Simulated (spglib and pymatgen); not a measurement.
Simulated powder pattern, Cu Kα, λ = 1.54184 Å (kinematic, ideal powder, no thermal factors, no anomalous dispersion; the 14 strongest lines at most, above 1 %, up to 2θ = 90°):

```json
[
 {"2θ (°)": "14.88", "I/Imax (%)": "100"},
 {"2θ (°)": "25.95", "I/Imax (%)": "21"},
 {"2θ (°)": "27.71", "I/Imax (%)": "88"},
 {"2θ (°)": "30.06", "I/Imax (%)": "22"},
 {"2θ (°)": "30.67", "I/Imax (%)": "23"},
 {"2θ (°)": "32.82", "I/Imax (%)": "70"},
 {"2θ (°)": "35.08", "I/Imax (%)": "33"},
 {"2θ (°)": "35.91", "I/Imax (%)": "67"},
 {"2θ (°)": "38.31", "I/Imax (%)": "80"},
 {"2θ (°)": "46.86", "I/Imax (%)": "21"},
 {"2θ (°)": "46.88", "I/Imax (%)": "50"},
 {"2θ (°)": "47.51", "I/Imax (%)": "36"},
 {"2θ (°)": "55.66", "I/Imax (%)": "24"},
 {"2θ (°)": "58.95", "I/Imax (%)": "21"}
]
```

**Question.** Which structure gives this pattern?
A) Cs2MnCl4, I4/mmm (No. 139), a = b = 5.1402 Å, c = 16.9905 Å, α = β = γ = 90.00°
B) NaMnCl3, R-3, hexagonal axes (No. 148), a = b = 6.5747 Å, c = 18.5240 Å, α = β = 90.00°, γ = 120.00°
C) NaMnF4, P2₁/c (No. 14), a = 5.6894 Å, b = 4.8902 Å, c = 5.7667 Å, α = γ = 90.00°, β = 108.82°
D) Na2MnCl4, Pbam (No. 55), a = 6.8763 Å, b = 11.8906 Å, c = 3.8273 Å, α = β = γ = 90.00°

**Answer.** D, Na2MnCl4, Pbam (No. 55), a = 6.8763 Å, b = 11.8906 Å, c = 3.8273 Å, α = β = γ = 90.00°

Other candidates: Cs2MnCl4, DFT-relaxed, Materials Project mp-1025252; NaMnCl3, DFT-relaxed, Materials Project mp-27176; NaMnF4, DFT-relaxed, Materials Project mp-554517.

Structure: Materials Project mp-27280, relaxed with DFT. (spglib and pymatgen; tolerance 0.01 Å.)
